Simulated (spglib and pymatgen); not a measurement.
Space group Pnma (No. 62); a = 12.5231 Å, b = 6.6646 Å, c = 8.9467 Å, α = 90.00°, β = 90.00°, γ = 90.00°

```tsv
atom	site	symmetry	x	y	z
Tl	4c	.m.	0.1083	0.2500	0.1291
P	4c	.m.	0.1531	0.7500	0.3734
Pb	4c	.m.	0.1296	0.2500	0.6048
S	4c	.m.	0.0498	0.7500	0.1948
S	4c	.m.	0.4309	0.2500	0.0718
S	8d	1	0.2485	0.0040	0.8634
```

The cell is strained by -2 % along [100]; perpendicular directions and fractional coordinates are kept.

Q: What space group results, and how do the sites split?

A: Orthorhombic, point group mmm (order 8, from 8), Pearson symbol oP28. (No energy is implied.) Sites in one of the equivalent settings:

Space group Pnma (No. 62); a = 12.2726 Å, b = 6.6646 Å, c = 8.9467 Å, α = 90.00°, β = 90.00°, γ = 90.00°

```tsv
atom	site	symmetry	x	y	z
Tl	4c	.m.	0.1083	0.2500	0.1291
P	4c	.m.	0.1531	0.7500	0.3734
Pb	4c	.m.	0.1296	0.2500	0.6048
S	4c	.m.	0.0498	0.7500	0.1948
S	4c	.m.	0.4309	0.2500	0.0718
S	8d	1	0.2485	0.0040	0.8634
```

Structure: Materials Project mp-510646, relaxed with DFT. Analysis: spglib and pymatgen, 0.01 Å.
